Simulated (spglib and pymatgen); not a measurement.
```yaml
crystal:
  lattice:
    - [4.99059, 0.00000, 0.00000]
    - [-2.49530, 4.32198, 0.00000]
    - [0.00000, 0.00000, 6.85410]
  atoms:
    - { symbol: Ho, position: [0.00000, 0.00000, 0.50000] }
    - { symbol: Ho, position: [0.00000, 0.00000, 0.00000] }
    - { symbol: Co, position: [0.50000, 0.50000, 0.78778] }
    - { symbol: Co, position: [0.50000, 0.50000, 0.21222] }
    - { symbol: Co, position: [0.00000, 0.50000, 0.78778] }
    - { symbol: Co, position: [0.00000, 0.50000, 0.21222] }
    - { symbol: Co, position: [0.50000, 0.00000, 0.78778] }
    - { symbol: Co, position: [0.50000, 0.00000, 0.21222] }
    - { symbol: Co, position: [0.66667, 0.33333, 0.50000] }
    - { symbol: Co, position: [0.33333, 0.66667, 0.50000] }
    - { symbol: B, position: [0.66667, 0.33333, 0.00000] }
    - { symbol: B, position: [0.33333, 0.66667, 0.00000] }
```

Compute the reciprocal basis b1, b2, b3 (a_i·b_j = 2π δ_ij).

rows in 1/Å:
```
1.2590  0.7269  0.0000
0.0000  1.4538  0.0000
0.0000  0.0000  0.9167
```

Zone volume 1.678 Å⁻³.

Reduce the Γ-centred 8×8×5 Monkhorst–Pack mesh by symmetry and time reversal: how many points are left?

30 of 320.

Coordinates from mp-1103652 of the Materials Project (computed, not measured). (spglib and pymatgen; tolerance 0.01 Å.)
